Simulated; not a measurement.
DFT, PBE, plane waves, the program's default PAW files: Cu(100) slab of 4 layers, 1x1, S adatom, atoms displaced (Cu4S), unrelaxed, 5 atoms. Basis and mesh were picked for this test and aren't claimed converged.

```json
{
 "cell": "2.56, 2.56, 17.02 Å; 90, 90, 90°",
 "distance_to_the_nearest_atom": "2.08 to 2.56 Å",
 "task": "single point",
 "k mesh": "10×10×1",
 "hamiltonian.xc": "pbe",
 "kind_of_files": "paw",
 "scf.occupations.method": "fermi_dirac",
 "scf.occupations.width": "0.1 eV",
 "output.forces": "true",
 "binding of workers (--pin)": "off",
 "k-point pools (--kpoint-pools)": "1",
 "memory maximum (--max-ram)": "8GiB",
 "accuracy": "medium (default)",
 "basis.precision": "auto (default)",
 "basis.xc_grid": "2 (default)",
 "scf.eigensolver.kind": "auto (default)",
 "scf.convergence.dr2_threshold": "1e-07 (default)",
 "scf.lower_state_search": "light (default)",
 "k-points after symmetry": "52",
 "bands_at_the_start": "47",
 "electrons": "82",
 "plane waves at Γ": "2205",
 "cutoff (eV)": "420",
 "FFT grid": "18×18×120",
 "symmetry_operations": "1"
}
```

One run each.

All on 4 threads. Base settings, kept where nothing else is said: scf.mixing.algorithm = auto (default), scf.mixing.preconditioner = auto (default), scf.algorithm = auto (default) (scf.mixing.beta, scf.mixing.ndim, scf.mixing.q_tf not set). The settings tried:…
- scf.mixing.algorithm = broyden, scf.mixing.beta = 0.3
- scf.algorithm = direct_min
- scf.mixing.preconditioner = none
- scf.mixing.algorithm = broyden, scf.mixing.beta = 1
- scf.mixing.algorithm = anderson, scf.mixing.ndim = 16
- scf.mixing.algorithm = broyden
- scf.mixing.algorithm = broyden, scf.mixing.preconditioner = kerker, scf.mixing.q_tf = 0.5 1/Å
- scf.mixing.ndim = 4
- scf.mixing.algorithm = broyden, scf.mixing.beta = 0.7
- scf.mixing.preconditioner = ldos
- scf.mixing.algorithm = broyden, scf.mixing.preconditioner = kerker
- scf.mixing.algorithm = broyden, scf.mixing.beta = 0.1
- scf.mixing.algorithm = broyden, scf.mixing.preconditioner = none
- scf.mixing.algorithm = anderson
- scf.mixing.algorithm = msr1
- scf.mixing.preconditioner = local_kerker
- scf.mixing.ndim = 16
- scf.mixing.preconditioner = kerker
- scf.mixing.algorithm = anderson, scf.mixing.ndim = 4
- scf.mixing.algorithm = broyden, scf.mixing.preconditioner = kerker, scf.mixing.q_tf = 1.5 1/Å
- the base settings
- scf.mixing.preconditioner = kerker_dos
- scf.mixing.algorithm = anderson, scf.mixing.ndim = 1

### Question
Which settings need the fewest SCF iterations (all cycles of the run, searches included), which the most, and do any fail to converge?

### Answer
Fewest SCF iterations (all cycles of the run, searches included), with those close behind: scf.algorithm = direct_min (6); the base settings (9); scf.mixing.algorithm = msr1 (9); scf.mixing.preconditioner = ldos (9); scf.mixing.algorithm = broyden, scf.mixing.beta = 0.3 (9); scf.mixing.ndim = 16 (9). Most among those that reach the base run's result: scf.mixing.preconditioner = kerker (32). No count from: scf.mixing.algorithm = anderson, scf.mixing.ndim = 1 (unfinished when stopped at the time that we allowed, after 18 SCF iterations (all cycles of the run, searches included)). All the others converged.

```csv
setting,"SCF iterations (all cycles of the run, searches included)",applications of H to a band,end
scf.algorithm = direct_min,6,168276,converged
the base settings,9,47910,converged
scf.mixing.algorithm = msr1,9,47910,converged
scf.mixing.preconditioner = ldos,9,47910,converged
"scf.mixing.algorithm = broyden, scf.mixing.beta = 0.3",9,44389,converged
scf.mixing.ndim = 16,9,47910,converged
"scf.mixing.algorithm = broyden, scf.mixing.beta = 0.7",10,59366,converged
scf.mixing.ndim = 4,10,51087,converged
scf.mixing.algorithm = broyden,11,58729,converged
scf.mixing.algorithm = anderson,11,58733,converged
"scf.mixing.algorithm = broyden, scf.mixing.beta = 1",11,58729,converged
"scf.mixing.algorithm = anderson, scf.mixing.ndim = 16",11,58679,converged
scf.mixing.preconditioner = local_kerker,13,61155,converged
"scf.mixing.algorithm = broyden, scf.mixing.beta = 0.1",13,63680,converged
"scf.mixing.algorithm = anderson, scf.mixing.ndim = 4",13,70453,converged
scf.mixing.preconditioner = none,14,66589,converged
"scf.mixing.algorithm = broyden, scf.mixing.preconditioner = none",14,62174,converged
"scf.mixing.algorithm = broyden, scf.mixing.preconditioner = kerker, scf.mixing.q_tf = 0.5 1/Å",14,63010,converged
scf.mixing.preconditioner = kerker_dos,22,89050,converged
"scf.mixing.algorithm = broyden, scf.mixing.preconditioner = kerker, scf.mixing.q_tf = 1.5 1/Å",22,91839,converged
"scf.mixing.algorithm = broyden, scf.mixing.preconditioner = kerker",27,107960,converged
scf.mixing.preconditioner = kerker,32,118200,converged
```

An iteration's cost differs between solvers, so these counts don't give the time.

Keys are those of the program.
